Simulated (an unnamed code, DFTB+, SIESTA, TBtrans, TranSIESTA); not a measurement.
## Transport through 1,4-butanedithiolate between two Au chains

A study of how the conductance of 1,4-butanedithiolate between two Au chains changes with the level of theory. The current runs along the third cell vector; the first and last atoms are layers of the leads.

Method: PBE, numerical atomic orbitals (DZP), PseudoDojo norm-conserving files converted to PSML; other levels are named step by step, in the first sound run; inputs show where later runs differ, in SIESTA 5.4.2, TranSIESTA 5.4.2, TBtrans 5.4.2, the unnamed code and DFTB+ 25.1.

## (1) Set-up

The cell holds 24 atoms: 10 Au, 2 S, 8 H and 4 C. Cell: a = 10.737 Å, b = 9.302 Å, c = 33.503 Å, α = 90.0°, β = 90.0°, γ = 90.0°. Regions: left electrode layer, 3 atoms (3 Au); scattering region, 18 atoms (4 Au, 2 S, 8 H and 4 C); right electrode layer, 3 atoms (3 Au). Vacuum lies along a and b. The structure's axis is c.

As a file:

```xyz
24
Lattice="10.7373 0.0000 0.0000 0.0000 9.3019 0.0000 0.0000 0.0000 33.5031" Properties=species:S:1:pos:R:3
Au    5.3686    4.6510    1.3000
Au    5.3686    4.6510    3.9000
Au    5.3686    4.6510    6.5000
Au    5.3686    4.6510    9.1000
Au    5.3686    4.6510   11.7000
S     4.2154    3.9044   13.6066
H     4.0279    5.7458   15.1329
C     4.1400    4.6637   15.2538
H     6.2863    4.7118   15.5282
H     3.2500    4.2853   15.7666
C     5.3985    4.3372   16.0533
H     5.5105    3.2500   16.1523
H     5.2268    6.0519   17.3508
C     5.3388    4.9647   17.4499
H     7.4873    5.0166   17.7365
H     4.4510    4.5901   17.9749
C     6.5973    4.6383   18.2494
H     6.7093    3.5561   18.3702
S     6.5218    5.3976   19.8965
Au    5.3686    4.6510   21.8031
Au    5.3686    4.6510   24.4031
Au    5.3686    4.6510   27.0031
Au    5.3686    4.6510   29.6031
Au    5.3686    4.6510   32.2031
```

## (2) Bulk run of the lead

First the electrode alone: a periodic run of one principal layer, saved for the self-energies. Its Fermi level is the reference for all that follows.

Contents of ELEC.fdf:

```
SystemLabel ELEC
NumberOfAtoms 3
NumberOfSpecies 4
%block ChemicalSpeciesLabel
  1 79 Au
  2 16 S
  3 1 H
  4 6 C
%endblock ChemicalSpeciesLabel
LatticeConstant 1.0 Ang
%block LatticeVectors
  10.737252 0.000000 0.000000
  0.000000 9.301916 0.000000
  0.000000 0.000000 7.800000
%endblock LatticeVectors
AtomicCoordinatesFormat Ang
%block AtomicCoordinatesAndAtomicSpecies
  5.368626 4.650958 1.300000 1
  5.368626 4.650958 3.900000 1
  5.368626 4.650958 6.500000 1
%endblock AtomicCoordinatesAndAtomicSpecies
XC.Functional GGA
XC.Authors PBE
PAO.BasisSize DZP
PAO.EnergyShift 0.01 Ry
PAO.SplitNorm 0.15
Mesh.Cutoff 300 Ry
ElectronicTemperature 300 K
Spin non-polarized
MaxSCFIterations 200
SCF.MustConverge true
SCF.DM.Tolerance 0.0001
SCF.H.Tolerance 0.001 eV
SCF.Mixer.Method Pulay
SCF.Mixer.Weight 0.1
SCF.Mixer.History 10
WriteMullikenPop 1
%block kgrid.MonkhorstPack
  1 0 0 0.0
  0 1 0 0.0
  0 0 40 0.0
%endblock kgrid.MonkhorstPack
Diag.ParallelOverK true
TS.HS.Save true
```

The run is started by

```sh
> OMP_NUM_THREADS=1 siesta ELEC.fdf > dzp.lead.out
```

Output:

```text
[set-up: chosen lines alone; mixer, timer, moment and ruler lines and repeats of a warning are left out throughout]
                           *  WELCOME TO SIESTA  *
reinit: Reading from file ELEC.fdf
reinit: System Label: ELEC
Semicore shell(s) with  8 electrons included in the valence for Au
%block PAO.Basis                 # Define Basis set
# WARNING: This information might be incomplete!
Au                    5                    # Species label, number of l-shells
 n=5   0   1                         # n, l, Nzeta
   2.437
   1.000
 n=6   0   2                         # n, l, Nzeta
   6.130      4.444
   1.000      1.000
 n=5   1   1                         # n, l, Nzeta
   2.867
   1.000
 n=6   1   1                         # n, l, Nzeta
   6.130
   1.000
 n=5   2   2                         # n, l, Nzeta
   4.668      3.122
   1.000      1.000
S                     2                    # Species label, number of l-shells
 n=3   0   2                         # n, l, Nzeta
   4.449      3.085
   1.000      1.000
 n=3   1   2 P   1                   # n, l, Nzeta, Polarization, NzetaPol
   5.501      3.851
   1.000      1.000
H                     1                    # Species label, number of l-shells
 n=1   0   2 P   1                   # n, l, Nzeta, Polarization, NzetaPol
   5.233      3.529
   1.000      1.000
C                     2                    # Species label, number of l-shells
 n=2   0   2                         # n, l, Nzeta
   4.484      3.048
   1.000      1.000
 n=2   1   2 P   1                   # n, l, Nzeta, Polarization, NzetaPol
   5.436      3.692
   1.000      1.000
%endblock PAO.Basis
siesta: System type = chain
initatomlists: Number of atoms, orbitals, and projectors:      3    57    75
redata: Spin configuration                          = none
redata: Mesh Cutoff                                 =   300.0000 Ry
redata: Max. number of SCF Iter                     =      200
Total number of electrons:    57.000000
siesta: k-grid: Number of k-points = 21
Attempting to read DM from file... Failed...
InitMesh: MESH = 120 x 100 x 90 = 1080000
InitMesh: Mesh cutoff (required, used) =   300.000   319.416 Ry
[...]
iscf     Eharris(eV)        E_KS(eV)     FreeEng(eV)     dDmax    Ef(eV) dHmax(eV)
   scf:    1   -12036.651689   -12069.792945   -12069.800452  2.848503 -1.172462 18.754875
   scf:    2   -12085.590911   -12078.173729   -12078.185163  0.502005 -2.381356 13.284425
   scf:    3   -12088.147094   -12086.633302   -12086.641917  1.531242 -5.382297  0.908542
   scf:    4   -12086.679531   -12086.686631   -12086.702501  0.134637 -5.151506  0.358776
   scf:    5   -12086.693042   -12086.691074   -12086.706449  0.034755 -5.266174  0.045790
   scf:    6   -12086.691024   -12086.691049   -12086.706450  0.000475 -5.269334  0.051522
   scf:    7   -12086.690629   -12086.690925   -12086.706617  0.008847 -5.258604  0.012921
   scf:    8   -12086.691003   -12086.690965   -12086.706625  0.001208 -5.260997  0.003999
mix: Pulay -- inversion failed, > SVD [rank/size] 4 / 7
   scf:    9   -12086.690979   -12086.690972   -12086.706625  0.000189 -5.261322  0.002374
   scf:   10   -12086.690974   -12086.690973   -12086.706625  0.000036 -5.261385  0.002109
   scf:   11   -12086.690976   -12086.690974   -12086.706626  0.000037 -5.261448  0.001831
   scf:   12   -12086.690982   -12086.690978   -12086.706626  0.000117 -5.261607  0.000967
   scf:   13   -12086.690985   -12086.690982   -12086.706626  0.000127 -5.261863  0.000012
   scf:   14   -12086.690982   -12086.690982   -12086.706626  0.000001 -5.261861  0.000007
SCF Convergence by DM+H criterion
max |DM_out - DM_in|         :     0.0000006343
max |H_out - H_in|      (eV) :     0.0000069492
SCF cycle converged after 14 iterations
[...]
siesta: E_KS(eV) =           -12086.6910
[...]
Max    0.000000    constrained
[...]
siesta: Final energy (eV):
siesta:  Band Struct. =   -1937.873076
siesta:       Kinetic =    3495.395451
siesta:       Hartree =    9190.183499
siesta:         Edftu =       0.000000
siesta:       Eso     =       0.000000
siesta:    Ext. field =       0.000000
siesta:         Exch. =   -2005.525107
siesta:         Corr. =    -120.420104
siesta:     Bulk bias =       0.000000
siesta:   Exch.-corr. =   -2125.945210
siesta:  Ion-electron =  -22288.873683
siesta:       Ion-ion =    -357.451038
siesta:       Ekinion =       0.000000
siesta: D3 dispersion =       0.000000
siesta:         Total =  -12086.690982
siesta:         Fermi =      -5.261861
[...]
WARNING: BASIS_ENTHALPY and BASIS_HARRIS_ENTHALPY files are deprecated. They will be removed in future releases.
[...]
Mulliken Atomic Populations:
Atom #   charge [q] valence [e]  Species
     1    -0.000000   19.000000  Au
     2     0.000000   19.000000  Au
     3     0.000000   19.000000  Au
--------------------
 Total     0.000000
[...]
InitMesh               1       0.022       0.022     0.12
[...]
Job completed
Job completed
```

Wall time 18 s (1 MPI rank of Intel Xeon 6975P-C (Granite Rapids), shared host); peak memory 0.32 GiB.

Numbers from this step:

```
free energy                                    : -12086.7066 eV
Fermi energy                                   : -5.262 eV
orbitals                                       : 57
largest coupling past the next principal layer : 0 eV
```

SIESTA lists orbital radii in bohr. The longest on the lead's atoms, 6.13 bohr, is 3.24 Å, so two such orbitals overlap up to 6.49 Å; the nearest atoms of layers two apart are 10.40 Å apart. The projectors of the pseudopotentials let the Hamiltonian reach a little farther than the overlap.

A principal layer may touch only the next one. The stored Hamiltonian has no element past the next layer.

[end of part 1 of 5]

[Logs are printed without paths, hosts, clocks, repeated set-up lines and the standing remarks that a program may print on its own settings, such as how far it seeks lower states.]

[Hosts, paths, dates, database ids (printed as entryN), source tags and the programs' standing remarks are cut or masked in the printed files.]

[The hand estimate by Mott's formula is printed only where it lies within 25 % of the full integral.]
